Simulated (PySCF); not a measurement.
dichlorodifluoromethane (CCl₂F₂), singlet, at a GFN2-xTB geometry. Base run: R2SCAN/6-31G in PySCF.

Here is a job for PySCF.
```python
from pyscf import gto, scf, dft

mol = gto.M(
    atom='''
F    -0.07568153   -1.18441871   -1.00793111
C    -0.02772612   -0.33888056    0.01794289
F    -0.10865886   -1.06866927    1.12722657
Cl   -1.40522901    0.77404077   -0.06366532
Cl    1.51260667    0.53837542   -0.00582389
''',
    basis='6-31g',
    verbose=4,
    symmetry=True,
)

mf = dft.RKS(mol)
mf.xc = 'r2scan'
mf.kernel()
mf.analyze()
```

Each row names what was changed in the base input (with any setting that the change needs).

| change | ΔE vs base (mEh) | point group used | SCF cycles |
|---|---|---|---|
| base | 0.000 | C2v | 9 |
| symmetry_subgroup = Cs | 0.000 | Cs | 9 |
| symmetry_subgroup = C2 | 0.000 | C2 | 9 |
| irrep_nelec = A1:24 A2:4 B1:16 B2:14 | 905.3 | C2v | 11 |
| irrep_nelec = A1:24 A2:6 B1:18 B2:10 | 755.3 | C2v | 11 |
| irrep_nelec = A1:26 A2:4 B1:16 B2:12 | 599.1 | C2v | 10 |
| irrep_nelec = A1:24 A2:6 B1:14 B2:14 | 918.1 | C2v | 22 |
| symmetry = off | 0.000 | C1 | 9 |
